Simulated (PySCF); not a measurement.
Si(H)2(vinyl)2 (C₄H₈Si), SMILES C=C[SiH2]C=C. Atoms are numbered in the order given.

```xyz
13

Si     0.0000     0.0000    -0.6746
C     -1.4747     0.4672     0.3854
C     -2.6465    -0.1828     0.3621
C      1.4747    -0.4672     0.3854
C      2.6465     0.1828     0.3621
H     -0.4162    -1.1471    -1.5377
H      0.4162     1.1471    -1.5377
H     -1.3688     1.3157     1.0758
H     -3.4894     0.1068     1.0004
H     -2.8183    -1.0387    -0.3011
H      1.3688    -1.3157     1.0758
H      3.4894    -0.1068     1.0004
H      2.8183     1.0387    -0.3011
```

Geometry optimised at B3LYP-D3(BJ)/def2-SVP. Other conformers were not sampled.

Two levels are set side by side: PBE/pcSseg-1 (PySCF) and HF/pcSseg-1 (PySCF). GIAO shifts against TMS (²⁹Si), TMS (¹H), TMS (¹³C) at the same level; non-relativistic, no solvent, atoms listed together averaged. Differences are taken from unrounded values.

```tsv
quantity	HF
δ(²⁹Si) of Si1 (ppm)	-31.6
δ(¹³C) of C2, C4 (ppm)	143.2
δ(¹³C) of C3, C5 (ppm)	147.9
δ(¹H) of H6, H7 (ppm)	4.51
δ(¹H) of H8, H11 (ppm)	6.46
δ(¹H) of H9, H10, H12, H13 (ppm)	6.58
```

Q: What does PBE give, and how far is it from HF? (An estimate is asked for; the answer gives what the named calculation found.)

A: 
```
quantity                            PBE  PBE minus HF
--------------------------------  -----  ------------
δ(²⁹Si) of Si1 (ppm)              -33.6          -2.1
δ(¹³C) of C2, C4 (ppm)            143.1          -0.1
δ(¹³C) of C3, C5 (ppm)            145.5          -2.4
δ(¹H) of H6, H7 (ppm)              4.87          0.36
δ(¹H) of H8, H11 (ppm)             6.63          0.17
δ(¹H) of H9, H10, H12, H13 (ppm)   6.60          0.02
```

Rough cost on one machine, each run with all the roots and properties that it gave: HF against PBE within a factor of 2.
